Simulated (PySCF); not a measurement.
Gas-phase reaction: GaCl₂NH₂ + 2 NH₃ ⇌ GaH₃.NH₃ + N₂ + 2 HCl

Method: PySCF energies plus ideal-gas RRHO corrections (1 bar). † marks an energy on the PBE0/def2-TZVP geometry and frequencies; other levels use their own. All species are closed-shell singlets. B3LYP is the form with VWN-RPA correlation. Ga: all electrons, no relativistic terms. Adducts (GaH₃.NH₃) have no counterpoise correction, and HF, PBE, BLYP, B3LYP and PBE0 lack dispersion. GaCl₂NH₂, GaH₃.NH₃: computed as isolated molecules; such fragments, hydroxides, amides, oligomers or adducts are transient or little studied in the gas. The harmonic model lacks anharmonicity and excited electronic states, which grow with temperature; levels with a mode under 35 cm⁻¹ are left out. Soft modes under 120 cm⁻¹ make the harmonic entropy rough for GaCl₂NH₂, GaH₃.NH₃. Warning, point group unlike the PBE0 one: GaCl₂NH₂ (PBE/def2-SVP).

ΔH° and ΔS° at 298 K: B3LYP/def2-TZVP† 244 kJ, 115 J/K; HF/def2-TZVP† 219 kJ, 115 J/K; M06-2X/def2-TZVP† 287 kJ, 115 J/K; PBE/def2-SVP 237 kJ, 118 J/K.

**Question.** With the heat capacities included, give log10 K (1 bar) at 800, 1000, 1800, 2000, 2500 K from B3LYP/def2-TZVP†, HF/def2-TZVP†, M06-2X/def2-TZVP†, PBE/def2-SVP.

**Answer.** 
```tsv
T (K)	B3LYP/def2-TZVP†	HF/def2-TZVP†	M06-2X/def2-TZVP†	PBE/def2-SVP
800	-9.7	-8.1	-12.5	-9.2
1000	-6.5	-5.2	-8.7	-6.0
1800	-0.6	0.1	-1.9	-0.3
2000	0.1	0.8	-1.0	0.5
2500	1.5	2.0	0.6	1.8
```
